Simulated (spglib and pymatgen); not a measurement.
Space group Immm (No. 71); a = 4.156 Å, b = 4.177 Å, c = 23.804 Å, α = 90.00°, β = 90.00°, γ = 90.00°

```csv
atom,site,symmetry,x,y,z
Pr,4j,mm2,0.5000,0.0000,0.1504
Pr,2a,mmm,0.0000,0.0000,0.0000
Ni,4i,mm2,0.0000,0.0000,0.2485
Ni,4j,mm2,0.0000,0.5000,0.0991
Ge,4j,mm2,0.0000,0.5000,0.1993
Ge,4i,mm2,0.0000,0.0000,0.4462
```

All Pr atoms are moved by 0.15 Å along [110], the rest is kept.

Task: Give the symmetry of the changed crystal and its independent sites.

Result: Monoclinic, point group m (order 2, from 8), Pearson symbol mS22. (No energy is implied.) Sites in one of the equivalent settings:

Space group Cm (No. 8); a = 5.892 Å, b = 23.804 Å, c = 4.156 Å, α = 90.00°, β = 134.86°, γ = 90.00°

| atom | site | symmetry | x | y | z |
|---|---|---|---|---|---|
| Pr | 4b | 1 | 0.4745 | 0.3496 | 0.5000 |
| Pr | 2a | m | 0.9745 | 0.0000 | 0.0000 |
| Ni | 4b | 1 | 0.0000 | 0.2485 | 0.0000 |
| Ni | 4b | 1 | 0.5000 | 0.0991 | 0.5000 |
| Ge | 4b | 1 | 0.5000 | 0.1993 | 0.5000 |
| Ge | 4b | 1 | 0.0000 | 0.4462 | 0.0000 |

The structure is the DFT-relaxed one (GGA, GGA+U or r2SCAN) of Materials Project entry mp-1103090. By spglib and pymatgen, symprec 0.01 Å.
